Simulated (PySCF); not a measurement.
Gas-phase reaction: SiI₄ + N → 2 I₂ + SiN

Method: PySCF energies plus ideal-gas RRHO corrections (1 bar). † marks an energy on the PBE0/def2-TZVP geometry and frequencies. Open shells (unrestricted): N (multiplicity 4), SiN (multiplicity 2); the rest are closed-shell singlets. I: scalar-relativistic def2 core potential, no spin-orbit coupling.

ωB97X-V/def2-TZVP† gives ΔH°(298 K) = 293 kJ.

**Question.** What do PBE/def2-TZVP†, LDA/def2-TZVP†, BLYP/def2-TZVP† give?

**Answer.** PBE/def2-TZVP†: 197 kJ; LDA/def2-TZVP†: 214 kJ; BLYP/def2-TZVP†: 126 kJ. For scale, ΔH°(298 K) is 293 kJ at this level, 276 kJ at ωB97M-V/def2-TZVP†, and runs from -284 to 295 kJ over the 12 levels computed.
